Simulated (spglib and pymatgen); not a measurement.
**LaSb2Pd structure problem**

```cif
data_La2Pd2Sb4
_chemical_formula_sum 'La2 Sb4 Pd2'
_space_group_name_H-M_alt 'P 1'
_space_group_IT_number 1
_cell_length_a 4.53369
_cell_length_b 4.53369
_cell_length_c 10.13900
_cell_angle_alpha 90.000
_cell_angle_beta 90.000
_cell_angle_gamma 90.000
loop_
_space_group_symop_operation_xyz
  'x, y, z'
loop_
_atom_site_label
_atom_site_type_symbol
_atom_site_fract_x
_atom_site_fract_y
_atom_site_fract_z
_atom_site_occupancy
La1 La 0.00000 0.50000 0.74957 1
La2 La 0.50000 0.00000 0.25043 1
Sb1 Sb 0.50000 0.50000 0.00000 1
Sb2 Sb 0.00000 0.00000 0.00000 1
Sb3 Sb 0.00000 0.50000 0.35766 1
Sb4 Sb 0.50000 0.00000 0.64234 1
Pd1 Pd 0.50000 0.50000 0.50000 1
Pd2 Pd 0.00000 0.00000 0.50000 1
```

**Question.** Determine the space group and list the independent atoms.

**Answer.** Tetragonal, point group 4/mmm, Pearson symbol tP8; the primitive cell holds 8 atoms. Sites, in one of the equivalent choices of origin:

Space group P4/nmm, origin choice 1 (No. 129); a = 4.5337 Å, b = 4.5337 Å, c = 10.1390 Å, α = 90.00°, β = 90.00°, γ = 90.00°

| atom | site | symmetry | x | y | z |
|---|---|---|---|---|---|
| La | 2c | 4mm | 0.5000 | 0.0000 | 0.2504 |
| Sb | 2a | -4m2 | 0.0000 | 0.0000 | 0.0000 |
| Sb | 2c | 4mm | 0.0000 | 0.5000 | 0.3577 |
| Pd | 2b | -4m2 | 0.5000 | 0.5000 | 0.5000 |

The structure is the DFT-relaxed one (GGA, GGA+U or r2SCAN) of Materials Project entry mp-1078519. (spglib and pymatgen; tolerance 0.01 Å.)
